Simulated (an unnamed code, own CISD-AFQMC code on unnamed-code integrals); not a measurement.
H4Si2, SMILES `[SiH2]=[SiH2]` (charge 0, multiplicity 1).

Cartesian coordinates (Å):
SMILES: [SiH2]=[SiH2]
```xyz
6

Si    -1.0674     0.0027     0.1645
Si     1.0674    -0.0027    -0.1645
H     -1.8459    -1.2190    -0.1329
H     -1.8344     1.2395    -0.0981
H      1.8344    -1.2395     0.0981
H      1.8459     1.2190     0.1329
```
Charge 0, multiplicity 1.

Frozen-core correlation energies in cc-pVDZ at a geometry from B3LYP-D3(BJ)/def2-TZVP, on an HF energy of -580.11253 Ha (<S^2> = 0.00, restricted and unstable towards unrestricted orbitals). Wave-function levels are from the unnamed code, the walk from an own CISD-AFQMC code on the unnamed code integrals (time step 0.005/Ha, trial state from CCSD amplitudes, largest double 0.18).

```json
[
 {"level": "MP2", "correlation energy (mHa)": "-201.3"},
 {"level": "CCSD", "correlation energy (mHa)": "-245.0"},
 {"level": "CCSD(T)", "correlation energy (mHa)": "-254.3"},
 {"level": "CCSDT(Q)", "correlation energy (mHa)": "-256.5"}
]
```

Problem. What correlation energy does phaseless AFQMC give, and where does it lie among these levels?

Solution. -256.2 ± 0.4 mHa (one standard error). AFQMC minus each level: MP2 -55.0 mHa, CCSD -11.2 mHa, CCSD(T) -1.9 mHa, CCSDT(Q) +0.2 mHa.
